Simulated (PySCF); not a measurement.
Gas-phase reaction: 3 CuF + CCl₃F = Cu₃Cl₃ + CF₄

Computed with PySCF and rigid-rotor harmonic-oscillator thermochemistry at 1 bar. Table values come from the NASA 1993 polynomials. † marks an energy on the PBE0/def2-TZVP geometry and frequencies. All species are closed-shell singlets. Cu: all electrons, no relativistic terms. The table's entry may be an old estimate for CuF, CCl₃F, Cu₃Cl₃ (not checked at source).

PBE0/def2-QZVP† gives ΔH°(298 K) = -911.0 kJ.

What does ωB97M-V/def2-TZVP† give, and where does the table lie?

ωB97M-V/def2-TZVP†: -935.2 kJ. Table: -869.1 kJ.
